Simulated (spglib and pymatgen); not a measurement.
SiNi: cubic, a = 4.5037 Å, b = 4.5037 Å, c = 4.5037 Å, α = 90.00°, β = 90.00°, γ = 90.00°.

Problem. Compute d for (1 2 -1) and (-2 3 1) and their interplanar angle.

Solution. d(1 2 -1) = 1.839 Å, d(-2 3 1) = 1.204 Å, angle between normals 70.9°; both lie in the zone [517].

Problem. Compute d for (-1 -1 2) and (3 -1 -2) and their interplanar angle.

Solution. d(-1 -1 2) = 1.839 Å, d(3 -1 -2) = 1.204 Å, angle between normals 130.9°; both lie in the zone [111].

Problem. Compute d for (-1 -1 2) and (3 -2 3) and their interplanar angle.

Solution. d(-1 -1 2) = 1.839 Å, d(3 -2 3) = 0.960 Å, angle between normals 64.2°; both lie in the zone [195].

The structure is the DFT-relaxed one (GGA, GGA+U or r2SCAN) of Materials Project entry mp-1095177. Analysis: spglib and pymatgen, 0.01 Å.
